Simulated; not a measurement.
**Lattice dynamics of TiPbS3 (built on the sites of a database entry of ZrPbO3)**

Task: relax TiPbS3 (built on the sites of a database entry of ZrPbO3), then find its harmonic phonons.

Method: DFT PBEsol, scalar-relativistic, plane waves, norm-conserving pseudopotentials.

Report form: the programs' logs are mostly left out.

The structure was built from a prototype and need not be the compound's stable phase.

## 1. Starting point

Symmetry: Amm2, No. 38, orthorhombic system. Conventional cell: a = 4.285 Å, b = 6.106 Å, c = 6.113 Å, α = 90.00°, β = 90.00°, γ = 90.00°. Ti has 6 S at 2.13 to 2.19 Å nearest. Nearest to Pb lie 12 S at 2.93 to 3.18 Å. S has 2 Ti at 2.13 to 2.19 Å and 4 Pb at 2.99 to 3.10 Å nearest. Nearest to S lie 2 Ti at 2.14 Å and 4 Pb at 2.93 to 3.18 Å. Farther neighbours and most contacts between anions are not listed.

## 2. Coarse relaxation

The start is far from rest, so a relaxation with loose tolerances brings it close first.

input.yaml reads:

```yaml
crystal:
  lattice:
    - [4.28531, 0.0, 0.0]
    - [0.0, 3.05279, 3.05642]
    - [0.0, -3.05279, 3.05642]
  atoms:
    - { symbol: Ti, position: [0.5, 0.531, 0.531] }
    - { symbol: Pb, position: [0.0, 0.0, 0.0] }
    - { symbol: S, position: [0.5, 0.518, 0.038] }
    - { symbol: S, position: [0.5, 0.038, 0.518] }
    - { symbol: S, position: [0.0, 0.52, 0.52] }
kpoints:
  mp_grid: { grid: [6, 6, 6] }
hamiltonian:
  xc: pbesol
  pseudopotentials: { kind: nc }
scf:
  occupations: { method: gaussian, width: 0.1 }
output:
  forces: true
  stress: true
  eigenvalues: true
relax:
  adjacent_minimum: "off"
  f_tol: 0.05
  max_steps: 80
  cell: { stress_tol: 0.5 }
```

On the command line:

```bash
$ dft run input.yaml --threads 8 --pin off --max-ram 14336MiB --backend cpu --events-out ev --progress --plain --runs-dir out
```

It took 1.7 min on 8 threads of Arm Neoverse V2, shared host; peak memory 1.2 GiB; 12 min of CPU time.

Step by step:

```csv
step,energy less that of the first step (eV),largest force component (eV/Å),pressure (GPa),volume (Å³)
1,0.0000,1.6221,39.07,79.97
2,-1.9130,0.3399,13.84,91.85
3,-2.3683,0.2937,3.68,100.09
4,-2.5042,0.3834,0.58,104.52
5,-2.5499,0.4218,1.31,106.52
6,-2.5721,0.1662,0.11,107.13
7,-2.5749,0.1773,0.07,107.49
8,-2.5812,0.1768,0.04,107.69
9,-2.5887,0.2276,-0.08,108.18
10,-2.5962,0.1566,-0.01,108.25
11,-2.6090,0.0961,0.17,108.73
12,-2.5887,0.7131,0.30,109.48
13,-2.6171,0.0702,-0.17,109.05
14,-2.6190,0.0757,-0.27,109.46
15,-2.6216,0.0255,0.15,108.95
16*,-2.6355,0.0262,0.38,108.95
17,-2.6366,0.0148,-0.09,109.81
18*,-2.6367,0.0149,-0.09,109.81
```

Relaxation steps marked * repeat the geometry before them on a plane-wave basis chosen anew for their cell, so energy and pressure can jump there. Relaxation step 12 was tried and not accepted.

The run keeps the 4 symmetry operations that it works with, so distortions that break them were not tested.

```csv
cell as run,before,after,change
a (Å),4.285,4.697,+9.6 %
b (Å),4.320,4.839,+12.0 %
c (Å),4.320,4.839,+12.0 %
α (°),89.93,86.73,-3.6 %
volume (Å³/atom),15.99,21.96,+37.3 %
```

The atoms that moved most (Å, as changes of fractional coordinates times the final cell):

```csv
atom,dx,dy,dz,length
Pb2,0.000,0.000,-0.364,0.364
S5,0.000,0.000,0.303,0.303
Ti1,0.000,0.000,-0.218,0.218
S3,0.000,0.142,0.139,0.199
S4,0.000,-0.142,0.139,0.199
```

Final coordinates:

```cif
data_structure
_symmetry_space_group_name_H-M 'P 1'
_symmetry_Int_Tables_number 1
_cell_length_a 4.6970
_cell_length_b 4.8391
_cell_length_c 4.8391
_cell_angle_alpha 86.727
_cell_angle_beta 90.000
_cell_angle_gamma 90.000
_cell_volume 109.81
loop_
_atom_site_label
_atom_site_type_symbol
_atom_site_fract_x
_atom_site_fract_y
_atom_site_fract_z
_atom_site_occupancy
Ti1 Ti 0.50000 0.50008 0.50008 1
Pb2 Pb 0.00000 0.94830 0.94830 1
S3 S 0.50000 0.55914 0.03641 1
S4 S 0.50000 0.03641 0.55914 1
S5 S 0.00000 0.56307 0.56307 1
```

Numbers from this step:

```yaml
pressure: -0.09352 GPa
volume_per_atom: 21.96 Å³
gap_on_the_k_mesh: 0.1778 eV
direct_gap_on_mesh: 1.002 eV
```

In this step the volume went from 15.99 to 21.96 Å³/atom.

## 3. Relaxation

The cell and atoms are relaxed, since residual forces and stress would shift the frequencies.

input.yaml reads:

```yaml
crystal:
  lattice:
    - [4.6970153063, 0.0, 0.0]
    - [0.0, 3.322631, 3.5180852167]
    - [0.0, -3.322631, 3.5180852167]
  atoms:
    - { symbol: Ti, position: [0.5, 0.5000797858, 0.5000797858] }
    - { symbol: Pb, position: [0.0, -0.051695244, -0.051695244] }
    - { symbol: S, position: [0.5, 0.5591355841, 0.0364102799] }
    - { symbol: S, position: [0.5, 0.0364102799, 0.5591355841] }
    - { symbol: S, position: [0.0, 0.5630695942, 0.5630695942] }
kpoints:
  mp_grid: { grid: [6, 6, 6] }
hamiltonian:
  xc: pbesol
  pseudopotentials: { kind: nc }
scf:
  occupations: { method: gaussian, width: 0.01 }
output:
  forces: true
  stress: true
  eigenvalues: true
  write_density: true
  write_potential: true
  elf: true
  volumetric_format: npy
relax:
  adjacent_minimum: "off"
  f_tol: 0.005
  max_steps: 80
  cell: { stress_tol: 0.05 }
```

It took 43 s on 8 threads; peak memory 1.2 GiB.

The steps of the relaxation:

```csv
step,energy less that of the first step (eV),largest force component (eV/Å),pressure (GPa),volume (Å³)
1,0.0000,0.0185,-0.09,109.81
2,-0.0001,0.0177,0.04,109.70
3,-0.0002,0.0044,0.03,109.78
4,-0.0002,0.0043,-0.01,109.87
5*,-0.0002,0.0044,-0.01,109.87
```

Relaxation steps marked * repeat the geometry before them on a plane-wave basis chosen anew for their cell, so energy and pressure can jump there.

Forces are held to the 4 operations that the run works with; a distortion that breaks them can't arise in this run.

```csv
"conventional cell, symmetrised",before,after,change
a (Å),4.697,4.688,-0.2 %
b (Å),6.645,6.641,-0.1 %
c (Å),7.036,7.057,+0.3 %
volume (Å³/atom),21.96,21.97,+0.1 %
```

Numbers from this step:

| Property | Result |
| --- | --- |
| pressure | -0.007629 GPa |
| gap on the k-mesh | 0.1943 eV |
| volume per atom | 21.97 Å³ |
| direct gap on mesh | 0.9996 eV |

ELF in the bc plane of the cell as run, not the conventional one, at fractional x = 0.500, with atoms of Ti and S within 0.2 Å of it. It is the smooth field of the valence electrons, not physical close to the nuclei.

Values, 14 rows by 14 columns, each cell a mean:
```
0.07 0.07 0.05 0.13 0.51 0.82 0.85 0.66 0.54 0.78 0.81 0.57 0.20 0.07
0.34 0.33 0.19 0.10 0.26 0.65 0.84 0.87 0.86 0.82 0.64 0.30 0.13 0.20
0.71 0.69 0.54 0.28 0.15 0.30 0.53 0.66 0.70 0.60 0.32 0.17 0.30 0.57
0.84 0.83 0.78 0.58 0.21 0.09 0.15 0.20 0.22 0.20 0.16 0.32 0.64 0.81
0.55 0.65 0.81 0.72 0.27 0.20 0.50 0.55 0.30 0.08 0.20 0.60 0.82 0.78
0.03 0.16 0.70 0.74 0.30 0.57 0.80 0.79 0.75 0.30 0.22 0.70 0.86 0.54
0.12 0.25 0.74 0.74 0.32 0.73 0.50 0.20 0.79 0.55 0.20 0.66 0.87 0.66
0.68 0.72 0.84 0.71 0.26 0.63 0.68 0.50 0.80 0.50 0.15 0.53 0.84 0.85
0.85 0.84 0.81 0.60 0.18 0.27 0.63 0.73 0.57 0.20 0.09 0.30 0.65 0.82
0.67 0.68 0.56 0.32 0.16 0.18 0.26 0.32 0.30 0.27 0.21 0.15 0.26 0.51
0.24 0.26 0.18 0.15 0.32 0.60 0.71 0.74 0.74 0.72 0.58 0.28 0.10 0.13
0.04 0.05 0.06 0.18 0.56 0.81 0.84 0.74 0.70 0.81 0.78 0.54 0.19 0.05
0.02 0.02 0.05 0.26 0.68 0.84 0.72 0.25 0.16 0.65 0.83 0.69 0.33 0.07
0.02 0.02 0.04 0.24 0.67 0.85 0.68 0.12 0.03 0.55 0.84 0.71 0.34 0.07
```
Columns run along b (4.8 Å), rows up along c (4.8 Å). Atoms in or near the plane, at fractional coordinates: Ti at (0.50, 0.50), S at (0.56, 0.04), S at (0.04, 0.56).

Electrostatic potential energy in the bc plane of the cell as run, not the conventional one, at fractional x = 0.500, with atoms of Ti and S within 0.2 Å of it. With pseudopotentials it is smooth inside the atoms' cores, unlike the true potential.

Ten even steps from '_' (-114 eV) to '@' (13 eV), each cell a mean:
```
@@@@@@@@@@@@##++==**%%@@@@@@
@@@@@@@@@@@@@@%%%%%%@@@@@@@@
@@@@@@@@@@@@@@@@@@@@@@@@@@@@
%%%%@@@@@@@@@@@@@@@@@@@@@@%%
==++%%@@@@%%####%%@@@@@@%%**
__..**%%%%##--::++%%@@@@%%==
..::**%%%%++____::##@@@@%%++
++**%%@@%%**..__--##@@@@@@##
%%%%@@@@@@%%**++##%%@@@@@@@@
@@@@@@@@@@@@%%%%%%@@@@@@@@@@
@@@@@@@@@@@@@@%%%%@@@@@@@@@@
@@@@@@@@@@@@%%****%%@@@@@@@@
@@@@@@@@@@%%**::..++%%@@@@@@
@@@@@@@@@@%%++..__==%%@@@@@@
```
Columns run along b (4.8 Å; values clipped at the 3rd and 97th percentile), rows up along c (4.8 Å). Atoms in or near the plane, at fractional coordinates: Ti at (0.50, 0.50), S at (0.56, 0.04), S at (0.04, 0.56).

Valence density in the bc plane of the cell as run, not the conventional one, at fractional x = 0.500, with atoms of Ti and S within 0.2 Å of it. It is the smooth field of the valence electrons, not physical close to the nuclei.

Values in e/Å³, 14 rows by 14 columns, each cell a mean:
```
0.0 0.0 0.0 0.1 0.2 0.5 0.9 1.1 1.0 1.0 0.6 0.3 0.1 0.1
0.1 0.1 0.1 0.1 0.1 0.3 0.6 0.8 0.9 0.7 0.4 0.2 0.1 0.1
0.3 0.3 0.2 0.1 0.1 0.2 0.3 0.4 0.4 0.3 0.2 0.2 0.2 0.3
0.8 0.7 0.5 0.3 0.2 0.2 0.3 0.3 0.3 0.2 0.1 0.2 0.4 0.6
1.0 1.1 0.9 0.5 0.3 0.5 1.2 1.3 0.7 0.2 0.2 0.3 0.7 1.0
0.2 0.6 1.1 0.8 0.6 2.0 6.0 6.9 3.6 0.7 0.3 0.4 0.9 1.0
0.4 0.7 1.2 0.8 0.7 3.6 7.0 5.3 6.9 1.3 0.3 0.4 0.8 1.1
1.0 1.1 1.0 0.6 0.5 2.5 6.8 7.0 6.0 1.2 0.3 0.3 0.6 0.9
0.6 0.6 0.5 0.3 0.3 0.7 2.5 3.6 2.0 0.5 0.2 0.2 0.3 0.5
0.2 0.2 0.2 0.2 0.2 0.3 0.5 0.7 0.6 0.3 0.2 0.1 0.1 0.2
0.1 0.1 0.1 0.1 0.2 0.3 0.6 0.8 0.8 0.5 0.3 0.1 0.1 0.1
0.0 0.0 0.0 0.1 0.2 0.5 1.0 1.2 1.1 0.9 0.5 0.2 0.1 0.0
0.0 0.0 0.0 0.1 0.2 0.6 1.1 0.7 0.6 1.1 0.7 0.3 0.1 0.0
0.0 0.0 0.0 0.1 0.2 0.6 1.0 0.4 0.2 1.0 0.8 0.3 0.1 0.0
```
Columns run along b (4.8 Å), rows up along c (4.8 Å). Atoms in or near the plane, at fractional coordinates: Ti at (0.50, 0.50), S at (0.56, 0.04), S at (0.04, 0.56).

In this step the volume went from 21.96 to 21.97 Å³/atom.

## 4. Tight relaxation

Phonons need a cell at rest on their own settings, so the relaxation is repeated with tight tolerances on forces and stress, using the mesh and the filling of the phonon run that follows.

input.yaml reads:

```yaml
crystal:
  lattice:
    - [4.6884586789, 0.0, 0.0]
    - [0.0, 3.3204110826, 3.5287165694]
    - [0.0, -3.3204110826, 3.5287165694]
  atoms:
    - { symbol: Ti, position: [0.5, 0.4996876661, 0.4996876661] }
    - { symbol: Pb, position: [0.0, -0.0523885331, -0.0523885331] }
    - { symbol: S, position: [0.5, 0.5593608778, 0.0367836145] }
    - { symbol: S, position: [0.5, 0.0367836145, 0.5593608778] }
    - { symbol: S, position: [0.0, 0.5635563747, 0.5635563747] }
kpoints:
  mp_grid: { grid: [8, 6, 6] }
hamiltonian:
  xc: pbesol
  pseudopotentials: { kind: nc }
scf:
  occupations: { method: gaussian, width: 0.01 }
output:
  forces: true
  stress: true
  eigenvalues: true
relax:
  adjacent_minimum: "off"
  f_tol: 0.001
  max_steps: 60
  cell: { stress_tol: 0.01 }
```

Elapsed: 58 s, on 8 threads; peak memory 1.3 GiB.

Little changed from the start: no atom moved by 0.005 Å and no cell edge by 0.1 %.

This step gave:

| Quantity | Value |
| --- | --- |
| pressure | 0.001719 GPa |
| gap on the k-mesh | 0.1958 eV |
| direct gap on mesh | 0.9957 eV |

The largest force component left is 0.32 meV/Å and the pressure is 0.002 GPa, within the tolerances set. The cell now holds 21.97 Å³/atom.

## 5. Modes at Γ

The zone centre comes first: it holds the modes that light can see, as far as symmetry allows. No field response is asked.

input.yaml, the sections that differ from step 4:

```yaml
crystal:
  lattice:
    - [4.6856399981, 0.0, 0.0]
    - [0.0, 3.3204805526, 3.5297988225]
    - [0.0, -3.3204805526, 3.5297988225]
  atoms:
    - { symbol: Ti, position: [0.5, 0.4993326059, 0.4993326059] }
    - { symbol: Pb, position: [0.0, -0.0520667735, -0.0520667735] }
    - { symbol: S, position: [0.5, 0.5591020459, 0.0366171078] }
    - { symbol: S, position: [0.5, 0.0366171078, 0.5591020459] }
    - { symbol: S, position: [0.0, 0.5640150139, 0.5640150139] }
output:
  eigenvalues: true
phonons:
  method: dfpt
# kpoints, hamiltonian, scf: as in step 4
# relax: removed
```

Run time: 3.3 min. Hardware: 8 threads; peak memory 4.3 GiB.

This step gave:

| Property | Result |
| --- | --- |
| sum-rule residual before enforcement | 6.61e-5 eV/Å² |
| point group | mm2 |
| highest optical mode at the zone centre (no LO-TO term) | 381.3 cm⁻¹ |
| lowest optical zone-centre mode | -60.61 cm⁻¹ |

Without the LO-TO term. Patterns of degenerate modes are one choice out of their space. The modes at Γ (shares of kinetic energy by element, %) (negative means imaginary):

```csv
mode,frequency (cm⁻¹),symmetry,Ti %,Pb %,S %
1,-60.6,B2,3,20,77
2,0.0,acoustic,14,59,27
3,0.0,acoustic,14,59,27
4,0.0,acoustic,14,59,27
5,9.6,B1,22,41,37
6,26.2,B2,13,11,76
7,79.3,A1,35,31,33
8,108.3,B2,50,10,40
9,116.2,B1,50,0,50
10,117.2,A2,0,0,100
11,172.0,A1,16,1,82
12,206.7,A1,14,8,78
13,327.6,B2,21,0,79
14,336.3,B1,14,0,86
15,381.3,A1,21,0,79
```

Displacements in mode 1 (-60.6 cm⁻¹), the largest set to 1:
```
Ti1  0.00 -0.29  0.00
Pb2  0.00 -0.36  0.00
S3   0.00  1.00  0.57
S4   0.00  1.00 -0.57
S5   0.00  0.78  0.00
```

Displacements in mode 14 (336.3 cm⁻¹), the largest set to 1:
```
Ti1 -0.35  0.00  0.00
Pb2  0.00  0.00  0.00
S3  -0.23  0.00  0.00
S4  -0.23  0.00  0.00
S5   1.00  0.00  0.00
```

Before it was imposed, the acoustic sum rule was missed by 6.6e-5 eV/Å². Small misses are needed for a sound result but don't prove that mesh and cutoff are converged. The lowest optical mode is imaginary, 60.6i cm⁻¹, so the energy falls along it.

## 6. The dispersion

The mesh has a single point along some directions, so zone-edge points there are not solved. Linear response on a 2×1×1 q mesh gives force constants as far as a supercell of that size would.

Edit input.yaml of step 5 so:

```diff
@@ -22 +22,10 @@
   method: dfpt
+  qmesh: [2, 1, 1]
+  temperatures: { t_max: 1000, t_step: 50 }
+  qpath:
+    path:
+      - [[0.0, 0.0, 0.0], [0.0, 0.5, 0.5], [0.0, 0.52877104, 0.47122896]]
+      - [[0.0, 0.47122896, -0.47122896], [0.0, 0.0, 0.0], [0.5, 0.0, 0.0], [0.5, 0.47122896, -0.47122896]]
+      - [[0.5, 0.52877104, 0.47122896], [0.5, 0.5, 0.5], [0.0, 0.5, 0.5]]
+      - [[0.0, 0.0, 0.0], [0.0, 0.5, 0.0], [0.5, 0.5, 0.0], [0.5, 0.0, 0.0], [0.5, 0.5, 0.5]]
+    npoints: 10
```

Elapsed: 8.3 min, on 8 threads; peak memory 8.3 GiB.

Numbers from this step:

- sum-rule residual before enforcement: 1.06e-4 eV/Å²
- lowest mode on the q mesh (acoustic modes at Γ apart): -60.61 cm⁻¹
- highest frequency at a solved wavevector (no LO-TO term at Γ): 385.0 cm⁻¹

Frequencies (cm⁻¹) solved at each irreducible wavevector; negative means imaginary. Frequencies by wavevector, by row:

```csv
q in reciprocal lattice units,star,mode 1,mode 2,mode 3,mode 4,mode 13,mode 14,mode 15
0 0 0,1,-60.6,0,0,0,327.6,336.3,381.3
-0.5 0 0,1,-25.7,42.9,45.8,54.7,327.4,373.4,385
```

Symmetry leaves 2 wavevectors to solve. The lowest mode among them, the acoustic zeros apart, lies at Γ and is imaginary, 60.6i cm⁻¹, so the energy falls along it.

## 7. Another isotope, element Pb, natural mass 207.2 amu

An isotope changes the mass and not the force constants, so no new electronic calculation is needed; the shifts show which modes move this element.

The same force constants with the mass of Pb changed from 207.200 to 203.973 u (phonopy, no LO-TO term). Both lists are sorted by frequency; levels can cross, so a row need not hold one and the same mode. Modes under 3 cm⁻¹ are left out. Isotope shifts, by row:

```csv
q,rank,natural mass (cm⁻¹),changed mass (cm⁻¹)
0 0 0,1,-60.61,-60.71
0 0 0,5,9.62,9.65
0 0 0,6,26.2,26.23
0 0 0,7,79.32,79.52
0 0 0,8,108.3,108.4
0 0 0,9,116.2,116.2
0 0 0,10,117.2,117.2
0 0 0,11,172,172.1
0 0 0,12,206.7,206.8
0 0 0,13,327.6,327.6
0 0 0,14,336.3,336.3
0 0 0,15,381.3,381.3
-0.5 0 0,1,-25.69,-25.87
-0.5 0 0,2,42.93,42.93
-0.5 0 0,3,45.76,46.09
-0.5 0 0,4,54.73,55.07
-0.5 0 0,5,70.93,71.04
-0.5 0 0,6,76.25,76.3
-0.5 0 0,7,98.57,98.57
-0.5 0 0,8,132,132
-0.5 0 0,9,164.7,164.8
-0.5 0 0,10,177.1,177.1
-0.5 0 0,11,221.6,221.7
-0.5 0 0,12,274.4,274.4
-0.5 0 0,13,327.4,327.4
-0.5 0 0,14,373.4,373.4
-0.5 0 0,15,385,385
```

A mode of this element alone would shift by +0.79 %. The highest zone-centre frequency without the field goes from 381.3 to 381.3 cm⁻¹ (+0.0 %).

## 8. Isotope substitution, element S, natural mass 32.06 amu

The same for S, from 32.06 to 33.97 u.

The same force constants with the mass of S changed from 32.060 to 33.968 u (phonopy, no LO-TO term). Both lists are sorted by frequency; levels can cross, so a row need not hold one and the same mode. Modes under 3 cm⁻¹ are left out. Isotope shifts, by row:

```csv
q,rank,natural mass (cm⁻¹),changed mass (cm⁻¹)
0 0 0,1,-60.61,-59.29
0 0 0,5,9.62,9.52
0 0 0,6,26.2,25.63
0 0 0,7,79.32,78.54
0 0 0,8,108.3,107
0 0 0,9,116.2,113.9
0 0 0,10,117.2,114.6
0 0 0,11,172,168
0 0 0,12,206.7,202.1
0 0 0,13,327.6,320.2
0 0 0,14,336.3,328
0 0 0,15,381.3,372.8
-0.5 0 0,1,-25.69,-25.61
-0.5 0 0,2,42.93,41.76
-0.5 0 0,3,45.76,45.66
-0.5 0 0,4,54.73,54.43
-0.5 0 0,5,70.93,70.06
-0.5 0 0,6,76.25,74.28
-0.5 0 0,7,98.57,97.76
-0.5 0 0,8,132,128.2
-0.5 0 0,9,164.7,160.6
-0.5 0 0,10,177.1,173.9
-0.5 0 0,11,221.6,215.7
-0.5 0 0,12,274.4,273.5
-0.5 0 0,13,327.4,320.3
-0.5 0 0,14,373.4,364.3
-0.5 0 0,15,385,375
```

A mode of this element alone would shift by -2.85 %. The highest zone-centre frequency without the field goes from 381.3 to 372.8 cm⁻¹ (-2.2 %).

## 9. Another isotope, element Ti, natural mass 47.867 amu

The same for Ti, from 47.87 to 49.94 u.

The same force constants with the mass of Ti changed from 47.867 to 49.945 u (phonopy, no LO-TO term). Both lists are sorted by frequency; levels can cross, so a row need not hold one and the same mode. Modes under 3 cm⁻¹ are left out. Isotope shifts, by row:

```csv
q,rank,natural mass (cm⁻¹),changed mass (cm⁻¹)
0 0 0,1,-60.61,-60.57
0 0 0,5,9.62,9.58
0 0 0,6,26.2,26.13
0 0 0,7,79.32,78.72
0 0 0,8,108.3,107.2
0 0 0,9,116.2,115
0 0 0,10,117.2,117.2
0 0 0,11,172,171.4
0 0 0,12,206.7,206.1
0 0 0,13,327.6,326.2
0 0 0,14,336.3,335.3
0 0 0,15,381.3,379.7
-0.5 0 0,1,-25.69,-25.69
-0.5 0 0,2,42.93,42.89
-0.5 0 0,3,45.76,45.75
-0.5 0 0,4,54.73,54.68
-0.5 0 0,5,70.93,70.37
-0.5 0 0,6,76.25,76.25
-0.5 0 0,7,98.57,97.06
-0.5 0 0,8,132,132
-0.5 0 0,9,164.7,164.3
-0.5 0 0,10,177.1,175.7
-0.5 0 0,11,221.6,221.6
-0.5 0 0,12,274.4,269.3
-0.5 0 0,13,327.4,325.8
-0.5 0 0,14,373.4,372.1
-0.5 0 0,15,385,384.4
```

A mode of this element alone would shift by -2.10 %. The highest zone-centre frequency without the field goes from 381.3 to 379.7 cm⁻¹ (-0.4 %).

## 10. Outcome

```
space group after relaxation (within 0.01 Å)            : Amm2
volume per atom                                         : 22.0 Å³
gap on the k-mesh                                       : 0.196 eV
highest optical mode at the zone centre (no LO-TO term) : 381 cm⁻¹
lowest optical zone-centre mode                         : -60.6 cm⁻¹
lowest mode on the q mesh (acoustic modes at Γ apart)   : -60.6 cm⁻¹
imaginary modes on the 2×1×1 q mesh                     : yes
```

What this shows: Modes are clearly imaginary (beyond 10i cm⁻¹) at 2 of the 2 irreducible wavevectors, most at Γ (60.6i cm⁻¹), so this structure is not a minimum of the energy. Without the field, the optical modes at Γ span -61 to 381 cm⁻¹ (negative means imaginary). The highest mode in this list at Γ, 381.3 cm⁻¹, is mostly motion of S (79 % of the kinetic energy). The q mesh is too sparse to interpolate, so only the solved wavevectors are given. The program warns that the interpolation holds no quadrupole term, so branches close to Γ can be off in this crystal. Spin-orbit coupling is left out, which can matter for the heavy elements here. The starting cell was built on a prototype and not taken from a measurement, so the phase need not exist. These are harmonic frequencies at zero temperature: anharmonic shifts, linewidths and thermal expansion are left out.

[Logs are printed without paths, hosts, clocks, repeated set-up lines and the standing remarks that a program may print on its own settings, such as how far it seeks lower states.]

[Hosts, paths, dates, database ids (printed as entryN), source tags and the programs' standing remarks are cut or masked in the printed files.]
